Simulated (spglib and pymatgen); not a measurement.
Lu₅Pt₃: one structure

```yaml
crystal:
  lattice:
    - [8.23908, 0.00000, 0.00000]
    - [-4.11954, 7.13525, 0.00000]
    - [0.00000, 0.00000, 5.97590]
  atoms:
    - { symbol: Lu, position: [0.33333, 0.66667, 0.00000] }
    - { symbol: Lu, position: [0.66667, 0.33333, 0.00000] }
    - { symbol: Lu, position: [0.66667, 0.33333, 0.50000] }
    - { symbol: Lu, position: [0.33333, 0.66667, 0.50000] }
    - { symbol: Lu, position: [0.75313, 0.00000, 0.75000] }
    - { symbol: Lu, position: [0.24687, 0.00000, 0.25000] }
    - { symbol: Lu, position: [0.75313, 0.75313, 0.25000] }
    - { symbol: Lu, position: [0.24687, 0.24687, 0.75000] }
    - { symbol: Lu, position: [0.00000, 0.75313, 0.75000] }
    - { symbol: Lu, position: [0.00000, 0.24687, 0.25000] }
    - { symbol: Pt, position: [0.39523, 0.00000, 0.75000] }
    - { symbol: Pt, position: [0.60477, 0.00000, 0.25000] }
    - { symbol: Pt, position: [0.39523, 0.39523, 0.25000] }
    - { symbol: Pt, position: [0.60477, 0.60477, 0.75000] }
    - { symbol: Pt, position: [0.00000, 0.39523, 0.75000] }
    - { symbol: Pt, position: [0.00000, 0.60477, 0.25000] }
```

### Question
Compute the reciprocal basis b1, b2, b3 (a_i·b_j = 2π δ_ij).

### Answer
rows in 1/Å:
```
0.7626  0.4403  0.0000
0.0000  0.8806  0.0000
0.0000  0.0000  1.0514
```

Zone volume 0.7061 Å⁻³.

### Question
How many irreducible k-points remain of a Γ-centred 6×6×8 mesh, with time reversal?

### Answer
35 of 288.

### Question
Which high-symmetry points and path would a band plot use?

### Answer
Several could match; the one computed here: the path of Hinuma et al. (seekpath, lattice type hP2): Γ–M, M–K, K–Γ, Γ–A, A–L, L–H, H–A, L–M, H–K.

| point | k1 | k2 | k3 |
|---|---|---|---|
| Γ | 0.0000 | 0.0000 | 0.0000 |
| M | 0.5000 | 0.0000 | 0.0000 |
| K | 0.3333 | 0.3333 | 0.0000 |
| A | 0.0000 | 0.0000 | 0.5000 |
| L | 0.5000 | 0.0000 | 0.5000 |
| H | 0.3333 | 0.3333 | 0.5000 |

Coordinates from mp-1190342 of the Materials Project (computed, not measured). Worked out with spglib and pymatgen to 0.01 Å.
